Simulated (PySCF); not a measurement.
Gas-phase reaction: Si + 2 Cl ⇌ SiCl2

Computed with PySCF and rigid-rotor harmonic-oscillator thermochemistry at 1 bar. 'Table' is the NASA 1993 thermochemical table (part measured, part estimated). † marks an energy on the PBE0/def2-TZVP geometry and frequencies. CCSD(T) freezes the core. Open shells (unrestricted): Si (multiplicity 3, electronic degeneracy 9), Cl (multiplicity 2, electronic degeneracy 6); the rest are closed-shell singlets. Spin-orbit splitting is ignored; it lowers the true energy and changes the entropy of Si, Cl. B3LYP is the form with VWN-RPA correlation. CCSD(T) isn't extrapolated to the basis-set limit; its ΔH°(298 K) is -758.8 kJ in def2-SVP and -824.6 kJ in def2-TZVPP. The harmonic model lacks anharmonicity and excited electronic states, which grow with temperature; levels with a mode under 35 cm⁻¹ are left out. The table's entry may be an old estimate for SiCl2 (not checked at source).

log10 K (1 bar standard state):

| T (K) | table | B3LYP/def2-TZVP† | CCSD(T)/def2-SVP† | CCSD(T)/def2-TZVPP† | HF/def2-TZVP† |
|---|---|---|---|---|---|
| 600 | 63.5 | 61.0 | 54.3 | 60.0 | 40.8 |
| 1000 | 33.3 | 31.8 | 27.8 | 31.2 | 19.7 |
| 1200 | 25.8 | 24.5 | 21.1 | 24.0 | 14.4 |
| 1400 | 20.3 | 19.2 | 16.4 | 18.8 | 10.6 |
| 2500 | 6.0 | 5.4 | 3.8 | 5.1 | 0.5 |
Ten kJ in ΔG° is worth 0.87 decades in K at 600 K and 0.21 at 2500 K.
